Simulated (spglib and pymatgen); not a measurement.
Space group Pm-3m (No. 221); a = 3.8808 Å, b = 3.8808 Å, c = 3.8808 Å, α = 90.00°, β = 90.00°, γ = 90.00°

```json
[
 {"atom": "Ti", "site": "1a", "symmetry": "m-3m", "x": "0.0000", "y": "0.0000", "z": "0.0000"},
 {"atom": "Zn", "site": "3c", "symmetry": "4/mm.m", "x": "0.0000", "y": "0.5000", "z": "0.5000"}
]
```

Q: Describe the stacking of atomic layers parallel to (001) and the surface mesh of an ideal cut.

A: Surface mesh 3.881 Å × 3.881 Å, angle 90.0°, area 15.06 Å². The stacking repeats (up to a lateral shift) every 3.881 Å. Layers (atoms within 0.1 Å grouped), per mesh:

```tsv
layer	height (Å)	atoms	gap to next (Å)
1	0.00	Zn2	1.94
2	1.94	Ti Zn	1.94
```

Coordinates from mp-21289 of the Materials Project (computed, not measured). By spglib and pymatgen, symprec 0.01 Å.
